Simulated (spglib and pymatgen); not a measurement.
InPd₃ structure problem

Space group I4/mmm (No. 139); a = 4.0897 Å, b = 4.0897 Å, c = 15.3646 Å, α = 90.00°, β = 90.00°, γ = 90.00°

```json
[
 {"atom": "In", "site": "4e", "symmetry": "4mm", "x": "0.0000", "y": "0.0000", "z": "0.1250"},
 {"atom": "Pd", "site": "4c", "symmetry": "mmm.", "x": "0.0000", "y": "0.5000", "z": "0.0000"},
 {"atom": "Pd", "site": "4d", "symmetry": "-4m2", "x": "0.0000", "y": "0.5000", "z": "0.2500"},
 {"atom": "Pd", "site": "4e", "symmetry": "4mm", "x": "0.0000", "y": "0.0000", "z": "0.3739"}
]
```

### Question
Compute the powder pattern for Cu Kα radiation (λ = 1.54184 Å).

### Answer
Simulated powder pattern, Cu Kα, λ = 1.54184 Å (kinematic, ideal powder, no thermal factors, no anomalous dispersion; the 30 strongest lines at most, above 1 %, up to 2θ = 90°):

| 2θ (°) | I/Imax (%) | hkl |
|---|---|---|
| 38.99 | 100 | (114) |
| 44.30 | 34 | (200) |
| 47.33 | 14 | (008) |
| 64.44 | 11 | (220) |
| 66.83 | 19 | (208) |
| 77.95 | 24 | (314) |
| 82.37 | 11 | (1 1 12) |
| 83.73 | 10 | (228) |

Coordinates from mp-1078721 of the Materials Project (computed, not measured). (spglib and pymatgen; tolerance 0.01 Å.)
